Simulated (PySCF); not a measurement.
Proton-shift isomers of CC(=O)CC#N. Gas-phase values, no solvent. One relaxed conformer stands for each flexible species; it need not be the lowest. Strings in code marks are SMILES.

The HOMO from two functionals at the same geometries (CAM-B3LYP-D3(BJ)/def2-TZVP), both in PySCF: PBE-D3(BJ)/def2-TZVP and CAM-B3LYP-D3(BJ)/def2-TZVP. 

```
species           PBE-D3(BJ)/def2-TZVP (eV)  CAM-B3LYP-D3(BJ)/def2-TZVP (eV)
----------------  -------------------------  -------------------------------
`CC(=O)CC#N`                          -6.42                            -9.46
`C=C(O)CC#N`                          -6.13                            -8.74
`C/C(O)=C/C#N`                        -6.20                            -8.65
`C(=C/C#N)(/C)O`                      -6.05                            -8.49
```

Over these rows, drawn at random from the members with no instability flagged (it was tested for open shells, ions and some series alone), PBE minus CAM-B3LYP-D3(BJ): mean +2.64 eV, from +2.44 eV to +3.04 eV.
